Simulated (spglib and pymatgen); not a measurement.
Space group P6₃/mcm (No. 193); a = b = 8.423 Å, c = 6.152 Å, α = β = 90.00°, γ = 120.00°

```csv
atom,site,symmetry,x,y,z
Ho,4d,3.2,0.3333,0.6667,0.0000
Ho,6g,m2m,0.2446,0.2446,0.2500
Pt,6g,m2m,0.6075,0.6075,0.2500
```

**Question.** Expand the sites to the full conventional cell.

**Answer.** 16 atoms, in fractional coordinates:

```csv
atom,x,y,z
Ho,0.3333,0.6667,0.0000
Ho,0.3333,0.6667,0.5000
Ho,0.6667,0.3333,0.0000
Ho,0.6667,0.3333,0.5000
Ho,0.0000,0.2446,0.7500
Ho,0.0000,0.7554,0.2500
Ho,0.2446,0.0000,0.7500
Ho,0.2446,0.2446,0.2500
Ho,0.7554,0.0000,0.2500
Ho,0.7554,0.7554,0.7500
Pt,0.0000,0.3925,0.2500
Pt,0.0000,0.6075,0.7500
Pt,0.3925,0.0000,0.2500
Pt,0.3925,0.3925,0.7500
Pt,0.6075,0.0000,0.7500
Pt,0.6075,0.6075,0.2500
```

Coordinates from mp-1189141 of the Materials Project (computed, not measured). By spglib and pymatgen, symprec 0.01 Å.
